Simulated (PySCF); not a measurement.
Gas-phase reaction: SF6 → SF + 5 F

Method: PySCF energies plus ideal-gas RRHO corrections (1 bar). The comparison is the NASA 1993 polynomial table, which mixes measured and estimated data. † marks an energy on the PBE0/def2-TZVP geometry and frequencies; other levels use their own. MP2 freezes the core. 6-31G* has spherical d functions here. Open shells (unrestricted): SF (multiplicity 2, electronic degeneracy 4), F (multiplicity 2, electronic degeneracy 6); the rest are closed-shell singlets. Spin-orbit splitting is ignored; it lowers the true energy and changes the entropy of SF, F. B3LYP is the form with VWN-RPA correlation. MP2 isn't extrapolated to the basis-set limit; its ΔH°(298 K) is 1450.5 kJ in def2-SVP and 1708.1 kJ in def2-TZVPP. The harmonic model lacks anharmonicity and excited electronic states, which grow with temperature; levels with a mode under 35 cm⁻¹ are left out. The table's entry may be an old estimate for SF (not checked at source).

log10 K (1 bar standard state):

| T (K) | table | B3LYP/6-31G* | BLYP/def2-TZVP† | HF/def2-TZVP† | MP2/def2-TZVPP† | PBE/def2-SVP |
|---|---|---|---|---|---|---|
| 600 | -103.6 | -92.1 | -96.6 | -32.3 | -109.9 | -104.9 |
| 1200 | -32.2 | -26.7 | -28.7 | 3.4 | -35.4 | -33.0 |
| 1400 | -22.1 | -17.3 | -19.0 | 8.5 | -24.7 | -22.8 |
| 1600 | -14.4 | -10.3 | -11.8 | 12.3 | -16.8 | -15.1 |
| 2500 | 4.7 | 7.2 | 6.4 | 21.8 | 3.2 | 4.1 |
Ten kJ in ΔG° is worth 0.87 decades in K at 600 K and 0.21 at 2500 K.
